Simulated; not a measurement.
## Habitual settings against a tight run: MoSeS (P1, 6 atoms in the cell)

Self-consistent single point.

```
CELL_PARAMETERS angstrom
     19.39874     0.00000     0.00000
      0.00000     1.62448     2.81398
      0.00000    -1.62448     2.81398
ATOMIC_POSITIONS crystal
  Mo 0.99770 0.56446 0.55461
  Mo 0.50117 0.31722 0.34304
  Se 0.58785 0.67043 0.67780
  Se 0.41538 0.65064 0.68267
  S  0.07710 0.22952 0.20172
  S  0.92080 0.23431 0.20674
```

Level of theory: PBEsol, PAW files made with PBE (plane waves).

Base settings: basis.ecutwfc = 420 eV; kpoints.mp_grid.grid = 1 7 7; hamiltonian.xc = pbesol; hamiltonian.pseudopotentials = {kind: paw} (the program's default PAW files); scf.occupations.method = fixed.

Tight run (finer mesh or higher cutoff; not a proven limit): basis.ecutwfc: 420 eV → 590 eV; kpoints.mp_grid.grid: 1 7 7 → 2 10 10; scf.convergence.dr2_threshold: default (1e-07 eV) → 1e-09 eV. It gave top of the valence band (on the code's own zero) 5.27 eV; gap on the k-point mesh 0.81 eV; pressure -1.31 GPa; largest force (vector length) 1.251 eV/Å.

Quick runs, as changes from the base:
- A: the base itself
- B: basis.ecutwfc: 420 eV → 295 eV; kpoints.mp_grid.grid: 1 7 7 → 4 4 4; scf.occupations.method: fixed → fermi_dirac; scf.occupations.width: default → 0.136 eV
- C: basis.ecutwfc: 420 eV → 335 eV; kpoints.mp_grid.grid: 1 7 7 → 2 2 2; scf.occupations.method: fixed → cold; scf.occupations.width: default → 0.2 eV; width narrowed by the program to 0.1580 eV
- D: basis.ecutwfc: 420 eV → 210 eV; kpoints.mp_grid.grid: 1 7 7 → 2 2 2; scf.occupations.method: fixed → methfessel_paxton; scf.occupations.width: default → 0.5 eV
- E: basis.ecutwfc: 420 eV → 210 eV; kpoints.mp_grid.grid: 1 7 7 → 4 4 4

Energies are extrapolated to zero smearing width, which holds to low order in the width alone.

Dashes: gap of D, left out as unsure on this mesh or at this smearing.

Gaps are read on each run's own mesh, which may miss the band edges.

The count of work is k-points × plane waves × bands × iterations; it is no time. 

Pressures in the table are the program's without its Pulay estimate, at a fixed set of plane waves; the tight run's value above holds the estimate.

The starting cell comes from a database of computed structures (which also holds hypothetical and non-ambient phases and stackings), without a prior relaxation at this level. Its atoms were displaced at random from the sites of space group no. 38. In the base run, forces exceed 1 eV/Å.

```csv
run,energy less tight (meV/atom),pressure less tight (GPa),largest miss in a force vector (eV/Å),gap on the mesh less tight (eV),count of work / tight
A,0.7,-0.01,0.002,0.225,0.12
B,24.3,-2.30,0.025,0.812,0.10
C,287.2,0.82,0.669,0.454,0.031
D,1810.7,-41.91,0.557,–,0.017
E,1531.0,-43.69,0.159,0.690,0.058
```

Among the runs at the tight run's level, the energy misses run from 0.7 to 1810.7 meV/atom.

Left out of this page: 1 run of the series outside the window shown, repeating another row's setting, or not comparable.

Keys are those of the program.
